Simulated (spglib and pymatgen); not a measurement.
Total pair distribution g(r) of the ideal crystal, all pairs weighted alike, broadened by a Gaussian of σ = 0.08 Å:

(r (Å), g(r)): (1.5, 0.00); (1.6, 0.04); (1.7, 0.41); (1.8, 1.19); (1.9, 1.72); (2.0, 1.47); (2.1, 0.72); (2.2, 0.43); (2.3, 0.32); (2.4, 0.95); (2.5, 1.32); (2.6, 1.26); (2.7, 2.63); (2.8, 3.03); (2.9, 1.35); (3.0, 0.38); (3.1, 0.24); (3.2, 0.32); (3.3, 0.63); (3.4, 0.79); (3.5, 0.58); (3.6, 0.35); (3.7, 0.46); (3.8, 1.07); (3.9, 1.41); (4.0, 0.94); (4.1, 0.68); (4.2, 0.86); (4.3, 1.36); (4.4, 1.41); (4.5, 1.53); (4.6, 1.78); (4.7, 1.72); (4.8, 1.60); (4.9, 1.01); (5.0, 0.69); (5.1, 0.57); (5.2, 0.39); (5.3, 0.30); (5.4, 0.61); (5.5, 1.19); (5.6, 1.11); (5.7, 0.93); (5.8, 1.09); (5.9, 1.09); (6.0, 1.33)

Problem. Pick the candidate that matches the pair distribution.
A) Cr2WO6, P4₂/mnm (No. 136), a = b = 4.5924 Å, c = 8.8581 Å, α = β = γ = 90.00°
B) Na2W2O7, Cmc2₁ (No. 36), a = 3.8785 Å, b = 27.3379 Å, c = 5.5239 Å, α = β = γ = 90.00°
C) Na6P4W, P6₃mc (No. 186), a = b = 9.1000 Å, c = 7.1312 Å, α = β = 90.00°, γ = 120.00°
D) Na4GeO4, P-1 (No. 2), a = 5.6576 Å, b = 5.6637 Å, c = 8.5459 Å, α = 81.35°, β = 71.36°, γ = 68.11°

Solution. B, Na2W2O7, Cmc2₁ (No. 36), a = 3.8785 Å, b = 27.3379 Å, c = 5.5239 Å, α = β = γ = 90.00°

Other candidates: Cr2WO6, DFT-relaxed, Materials Project mp-19894; Na4GeO4, DFT-relaxed, Materials Project mp-2970; Na6P4W, DFT-relaxed, Materials Project mp-9007.

Coordinates from mp-21896 of the Materials Project (computed, not measured). Worked out with spglib and pymatgen to 0.01 Å.
